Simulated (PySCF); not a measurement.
Gas-phase reaction: 3 C₄H₆ (butadiene) → 5 C₂H₂ (acetylene) + 2 CH₄

Computed with PySCF and rigid-rotor harmonic-oscillator thermochemistry at 1 bar. Table values come from the NASA 1993 polynomials. † marks an energy on the PBE0/def2-TZVP geometry and frequencies. CCSD(T) freezes the core. All species are closed-shell singlets. CCSD(T) isn't extrapolated to the basis-set limit.

CCSD(T)/def2-TZVPP† gives ΔH°(298 K) = 661.6 kJ.

### Question
What does HF/def2-TZVP† give, and where does the table lie?

### Answer
HF/def2-TZVP†: 618.0 kJ. Table: 661.8 kJ.
